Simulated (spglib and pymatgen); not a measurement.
This cell was written in a non-standard basis with a shifted origin.

```xyz
40
Lattice="4.0457 -4.0457 11.9608 12.1369 -4.0457 -11.9608 -4.0457 4.0457 11.9608" Properties=species:S:1:pos:R:3 pbc="T T T"
Fe     5.3189    -2.1132     1.4495
Fe    12.6281    -5.7814     3.6326
Fe    14.0610    -6.1589     1.4495
Fe    12.6281    -5.7814    -0.7336
Fe     5.0675    -0.0515     2.8164
Fe     5.3189    -3.1891    13.4103
Fe     6.7517    -3.5665    11.2272
Fe     6.7517    -1.7358    -0.7336
Fe     6.7517    -1.7358     3.6326
Fe     2.1755    -0.0515    14.7771
Fe    12.2507    -4.3485     1.4495
Fe     8.5825    -3.5665     3.6326
Fe     2.1755    -0.0515    12.0434
Fe     7.6671    -2.6512    13.4103
Fe     7.6671    -2.6512     1.4495
Fe    10.0154    -3.1891     1.4495
Fe     9.1131    -1.2052     2.8164
Fe     7.1292    -0.3029     1.4495
Fe     6.2211    -1.2052    12.0434
Fe     4.1594    -0.9538    13.4103
Fe     9.1131    -1.2052     0.0826
Fe     2.7061     0.4791     3.6326
Fe     8.5825    -3.5665    -0.7336
Fe    10.2668    -5.2508     2.8164
Fe     3.0836    -0.9538     1.4495
Fe     5.0675    -0.0515     0.0826
Pb     3.6215    -2.6512     7.4299
Pb    -0.4242     1.3945     7.4299
Pr     4.9398     0.0762     5.8226
Pr     6.3488    -3.9695     5.8226
Pr    -0.4242     1.3945    15.8744
Pr    10.3944    -5.3785     5.8226
Pr     8.9854    -3.9695     9.0372
Pr     6.3488    -1.3328     9.0372
Pr     8.9854    -1.3328    -2.9236
Pr     3.6215    -2.6512    15.8744
Pr     2.3031     0.0762     9.0372
Pr    13.0311    -5.3785    -6.1381
Pr     3.6215    -2.6512    10.9461
Pr    -0.4242     1.3945    10.9461
```

Question: Find the space group, the conventional cell and the occupied Wyckoff positions.

Answer: Tetragonal, point group 4/mmm, Pearson symbol tI80; the primitive cell holds 40 atoms. Sites, in one of the equivalent choices of origin:

Space group I4/mcm (No. 140); a = b = 8.0913 Å, c = 23.9215 Å, α = β = γ = 90.00°

```csv
atom,site,symmetry,x,y,z
Pr,16l,..m,0.3371,0.1629,0.1828
Pr,8f,4..,0.0000,0.0000,0.1030
Fe,16l,..m,0.3213,0.1787,0.0571
Fe,16k,m..,0.0665,0.2098,0.0000
Fe,16l,..m,0.1131,0.3869,0.0913
Fe,4d,m.mm,0.0000,0.5000,0.0000
Pb,4a,422,0.0000,0.0000,0.2500
```

The structure is the DFT-relaxed one (GGA, GGA+U or r2SCAN) of Materials Project entry mp-582984. (spglib and pymatgen; tolerance 0.01 Å.)
